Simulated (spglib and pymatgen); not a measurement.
```
CELL_PARAMETERS angstrom
     -2.07375     2.07375     9.81389
      2.07375    -2.07375     9.81389
      2.07375     2.07375    -9.81389
ATOMIC_POSITIONS crystal
  Gd 0.81625 0.81625 0.00000
  Gd 0.18375 0.18375 0.00000
  Al 0.43458 0.93458 0.50000
  Al 0.56542 0.06542 0.50000
  Al 0.93458 0.43458 0.50000
  Al 0.06542 0.56542 0.50000
  Co 0.00000 0.00000 0.00000
  Ge 0.66150 0.66150 0.00000
  Ge 0.33850 0.33850 0.00000
```

Q: Compute the reciprocal basis b1, b2, b3 (a_i·b_j = 2π δ_ij).

A: rows in 1/Å:
```
0.0000  1.5149  0.3201
1.5149  0.0000  0.3201
1.5149  1.5149  0.0000
```

Zone volume 1.469 Å⁻³.

Q: Reduce the Γ-centred 12×12×12 Monkhorst–Pack mesh by symmetry and time reversal: how many points are left?

A: 163 of 1728.

Coordinates from mp-1078369 of the Materials Project (computed, not measured). Worked out with spglib and pymatgen to 0.01 Å.
